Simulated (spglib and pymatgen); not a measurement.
```cif
data_Cs12O14Ti4
_chemical_formula_sum 'Cs12 Ti4 O14'
_space_group_name_H-M_alt 'P21/c'
_space_group_IT_number 14
_space_group_name_Hall '-P 2ybc'
_cell_length_a 7.21940
_cell_length_b 10.01986
_cell_length_c 12.19208
_cell_angle_alpha 90.000
_cell_angle_beta 124.400
_cell_angle_gamma 90.000
loop_
_space_group_symop_operation_xyz
  'x, y, z'
  '-x, -y, -z'
  '-x, y+1/2, -z+1/2'
  'x, -y+1/2, z+1/2'
loop_
_atom_site_label
_atom_site_type_symbol
_atom_site_symmetry_multiplicity
_atom_site_Wyckoff_symbol
_atom_site_fract_x
_atom_site_fract_y
_atom_site_fract_z
_atom_site_occupancy
Cs1 Cs 4 e 0.60170 0.21520 0.22180 1
Cs2 Cs 4 e 0.03630 0.64930 0.41850 1
Cs3 Cs 4 e 0.20370 0.02510 0.45050 1
Ti1 Ti 4 e 0.32360 0.36520 0.37280 1
O1 O 2 b 0.50000 0.50000 0.50000 1
O2 O 4 e 0.25920 0.41340 0.21170 1
O3 O 4 e 0.49320 0.21530 0.42720 1
O4 O 4 e 0.06810 0.33830 0.36580 1
```

**Question.** Do the factor-group analysis of the Γ-point phonons.

**Answer.** Point group 2/m, 30 atoms in the primitive cell, 90 modes. Γ = 21Ag + 21Bg + 24Au + 24Bu. Acoustic: Au + 2Bu. IR active: 23Au + 22Bu. Raman active: 21Ag + 21Bg. Silent: none. (Labels as in phonopy's character tables, standard setting.)

Structure: Materials Project mp-770128, relaxed with DFT. Analysis: spglib and pymatgen, 0.01 Å.
